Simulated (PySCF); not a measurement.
Gas-phase reaction: 2 Cu3Cl3 + 3 F2 ⇌ 6 CuF + 3 Cl2

Computed with PySCF (xtb for GFN2) and rigid-rotor harmonic-oscillator thermochemistry at 1 bar. The comparison is the NASA 1993 polynomial table, which mixes measured and estimated data. S°(298 K) at PBE0/def2-TZVP differs from the NASA 1993 table for Cu3Cl3 (-13 J/mol/K); whether the harmonic model or the table's entry is off was not settled. † marks an energy on the PBE0/def2-TZVP geometry and frequencies; other levels use their own. MP2 freezes the core. 6-31G* has spherical d functions here. All species are closed-shell singlets. B3LYP is the form with VWN-RPA correlation. Cu: all electrons, no relativistic terms. MP2 isn't extrapolated to the basis-set limit; its ΔH°(298 K) is 888.4 kJ in def2-SVP and 561.6 kJ in def2-TZVPP. The harmonic model lacks anharmonicity and excited electronic states, which grow with temperature; levels with a mode under 35 cm⁻¹ are left out. Soft modes under 120 cm⁻¹ make the harmonic entropy rough for Cu3Cl3. The table's entry may be an old estimate for Cu3Cl3, CuF (not checked at source).

| level | ΔH°(298 K), kJ | minus table | ΔG°(2000 K), kJ |
|---|---|---|---|
| table | 441.8 | - | -596.1 |
| B3LYP/6-31G* | 858.4 | 416.6 | -220.8 |
| B3LYP/def2-TZVP† | 437.8 | -4.0 | -664.9 |
| BLYP/def2-TZVP† | 415.4 | -26.4 | -687.3 |
| GFN2-xTB | -80.6 | -522.4 | -1040.1 |
| HF/def2-TZVP† | 165.7 | -276.1 | -937.0 |
| M06-2X/def2-TZVP† | 486.1 | 44.3 | -616.6 |
| MP2/def2-SVP† | 888.4 | 446.6 | -214.3 |
| PBE/def2-TZVP† | 596.3 | 154.5 | -506.3 |
| PBE0/def2-SVP† | 849.1 | 407.3 | -253.5 |
| r2SCAN/def2-TZVP† | 715.0 | 273.2 | -387.7 |
| ωB97X-V/def2-TZVP† | 573.5 | 131.7 | -529.2 |
